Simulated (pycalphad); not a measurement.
CALPHAD calculation (pycalphad, COST 507 light-alloy database (1999)), 1 atm. The database dates from 1999; later assessments differ in places, in temperatures and in the compounds included. Phase fractions are per mole of atoms.

Q: Give the equilibrium state of Mg-31.86Cu-9.021Al (wt.%) at 600 K.

A: hcp, fraction 0.619, with <0.01 Cu, 0.29 Al wt.%; LAVES_C15, fraction 0.381, with 62.6 Cu, 17.5 Al wt.%.

Q: Give the equilibrium state of Mg-31.86Cu-9.021Al (wt.%) at 850 K.

A: 
```
T = 850.00 K, P = 101325 Pa, N = 1 mol of atoms
G = -44748 J/mol, H = 18089 J/mol, S = 73.93 J/(mol K)  (SER reference)
chemical potentials (J/mol): Mg -37706, Cu -71106, Al -56460
phase             fraction      x(Mg)      x(Cu)      x(Al)
LIQUID              0.9345     0.7729     0.1357     0.0914
LAVES_C15           0.0655     0.3369     0.4060     0.2572
```

Database names, with the compositions (at.%) that they take in these runs: LAVES_C15: Cu 40-44 Mg 33 Al 23-26.
